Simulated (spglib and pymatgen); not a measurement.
Film: SrPd2, Fd-3m, origin choice 1 (No. 227), a = b = c = 7.8712 Å, α = β = γ = 90.00°.

Substrate: GaN, P6₃mc (No. 186), a = b = 3.1889 Å, c = 5.1924 Å, α = β = 90.00°, γ = 120.00°; face (001).

Problem. Find a small coincidence cell for low-index faces of SrPd2 on GaN (001), and its misfit.

Solution. This is not unique; one that fits is lattice matching after Zur and McGill, cells up to 250 Å², about 3 % in length and 1 % in angle, strain as put on the film; geometry alone, chemistry at the interface ignored.

```json
[
 {"film face": "(001)", "film meshes": "4", "substrate meshes": "14", "area (Å²)": "123.3", "side 1 (Å)": "5.52", "side 2 (Å)": "22.32", "angle (°)": "90.0", "strain 1 (%)": "-0.8", "strain 2 (%)": "+0.3"},
 {"film face": "(110)", "film meshes": "2", "substrate meshes": "10", "area (Å²)": "88.1", "side 1 (Å)": "5.52", "side 2 (Å)": "15.94", "angle (°)": "90.0", "strain 1 (%)": "-0.8", "strain 2 (%)": "+1.3"},
 {"film face": "(111)", "film meshes": "1", "substrate meshes": "3", "area (Å²)": "26.4", "side 1 (Å)": "5.52", "side 2 (Å)": "5.52", "angle (°)": "60.0", "strain 1 (%)": "-0.8", "strain 2 (%)": "-0.8"},
 {"film face": "(211)", "film meshes": "3", "substrate meshes": "26", "area (Å²)": "229.0", "side 1 (Å)": "5.52", "side 2 (Å)": "41.46", "angle (°)": "90.0", "strain 1 (%)": "-0.8", "strain 2 (%)": "+1.4"}
]
```

GaN: Structure: Materials Project mp-804, relaxed with DFT.

The structure is the DFT-relaxed one (GGA, GGA+U or r2SCAN) of Materials Project entry mp-1558. By spglib and pymatgen, symprec 0.01 Å.
